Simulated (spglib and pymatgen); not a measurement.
This cell was written in a non-standard basis with a shifted origin.

```
CELL_PARAMETERS angstrom
     -0.79965   -10.21374    -0.65013
      9.08103     4.54382    -1.50705
      5.40906   -10.75234     0.17464
ATOMIC_POSITIONS crystal
  Ca 0.73699 0.91559 0.69546
  Co 0.23699 0.91559 0.19546
  Co 0.73699 0.91559 0.19546
  Co 0.23699 0.41559 0.19546
  Co 0.73699 0.41559 0.19546
  Cu 0.23699 0.41559 0.69546
  Cu 0.23699 0.91559 0.69546
  Cu 0.73699 0.41559 0.69546
  O  0.15789 0.78063 0.96538
  O  0.33211 0.47145 0.96538
  O  0.87801 0.57321 0.72866
  O  0.28679 0.12301 0.66226
  O  0.59597 0.25797 0.66226
  O  0.14187 0.35973 0.42554
  O  0.46101 0.43219 0.66226
  O  0.31609 0.05055 0.42554
  O  0.01297 0.39899 0.72866
  O  0.83269 0.87633 0.42554
  O  0.64129 0.95485 0.96538
  O  0.18719 0.70817 0.72866
```

Task: Determine the space group and list the independent atoms.

Result: Cubic, point group m-3, Pearson symbol cI40; the primitive cell holds 20 atoms. Sites, in one of the equivalent choices of origin:

Space group Im-3 (No. 204); a = b = c = 7.259 Å, α = β = γ = 90.00°

```json
[
 {"atom": "Ca", "site": "2a", "symmetry": "m-3.", "x": "0.0000", "y": "0.0000", "z": "0.0000"},
 {"atom": "Co", "site": "8c", "symmetry": ".-3.", "x": "0.2500", "y": "0.2500", "z": "0.2500"},
 {"atom": "Cu", "site": "6b", "symmetry": "mmm..", "x": "0.0000", "y": "0.0000", "z": "0.5000"},
 {"atom": "O", "site": "24g", "symmetry": "m..", "x": "0.0000", "y": "0.1742", "z": "0.3092"}
]
```

The structure is the DFT-relaxed one (GGA, GGA+U or r2SCAN) of Materials Project entry mp-1043073. (spglib and pymatgen; tolerance 0.01 Å.)
